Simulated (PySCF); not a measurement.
Gas-phase reaction: SiH2(NH2)2 + 4 NH2 ⇌ Si(NH2)4 + 2 NH3

Energies from PySCF (xtb for GFN2), thermal terms from the rigid-rotor harmonic-oscillator model, ideal gas at 1 bar. † marks an energy on the PBE0/def2-TZVP geometry and frequencies; other levels use their own. Open shells (unrestricted): NH2 (multiplicity 2); the rest are closed-shell singlets. GFN2 has no spin-polarisation term. B3LYP is the form with VWN-RPA correlation. SiH2(NH2)2, Si(NH2)4: computed as isolated molecules; such fragments, hydroxides, amides, oligomers or adducts are transient or little studied in the gas.

ωB97M-V/def2-TZVP† gives ΔH°(298 K) = -1053 kJ.

Question: What do GFN2-xTB, HF/def2-TZVP†, B3LYP/def2-TZVP† give?

Answer: GFN2-xTB: -1249 kJ; HF/def2-TZVP†: -696 kJ; B3LYP/def2-TZVP†: -980 kJ. For scale, ΔH°(298 K) is -1053 kJ at this level, -1034 kJ at ωB97X-V/def2-TZVP†, and runs from -1254 to -662 kJ over the 18 levels computed.
